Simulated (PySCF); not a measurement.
Gas-phase reaction: 3 H₂BNH₂ = BH₃ + 2 B + 3 NH₃

Energies from PySCF, thermal terms from the rigid-rotor harmonic-oscillator model, ideal gas at 1 bar. † marks an energy on the PBE0/def2-TZVP geometry and frequencies; other levels use their own. MP2 freezes the core. 6-31G* has spherical d functions here. Open shells (unrestricted): B (multiplicity 2, electronic degeneracy 6); the rest are closed-shell singlets. Spin-orbit splitting is ignored; it lowers the true energy and changes the entropy of B. H₂BNH₂: computed as isolated molecules; such fragments, hydroxides, amides, oligomers or adducts are transient or little studied in the gas. MP2 isn't extrapolated to the basis-set limit; its ΔH°(298 K) is 1446.1 kJ in def2-SVP and 1388.6 kJ in def2-TZVPP. The harmonic model lacks anharmonicity and excited electronic states, which grow with temperature; levels with a mode under 35 cm⁻¹ are left out.

ΔH° and ΔS° at 298 K: HF/6-31G* 1242 kJ, 388 J/K; MP2/def2-TZVPP† 1389 kJ, 388 J/K; PBE/def2-SVP 1504 kJ, 387 J/K; LDA/def2-TZVP† 1594 kJ, 388 J/K; ωB97M-V/def2-TZVP† 1403 kJ, 388 J/K.

Question: With the heat capacities included, give log10 K (1 bar) at 800, 1000, 1600, 2000, 2500 K from HF/6-31G*, MP2/def2-TZVPP†, PBE/def2-SVP, LDA/def2-TZVP†, ωB97M-V/def2-TZVP†.

Answer: 
| T (K) | HF/6-31G* | MP2/def2-TZVPP† | PBE/def2-SVP | LDA/def2-TZVP† | ωB97M-V/def2-TZVP† |
|---|---|---|---|---|---|
| 800 | -60.5 | -70.0 | -77.7 | -83.4 | -71.0 |
| 1000 | -44.2 | -51.9 | -58.0 | -62.6 | -52.7 |
| 1600 | -20.0 | -24.8 | -28.7 | -31.5 | -25.3 |
| 2000 | -12.0 | -15.9 | -19.1 | -21.2 | -16.3 |
| 2500 | -5.7 | -8.8 | -11.4 | -13.1 | -9.1 |
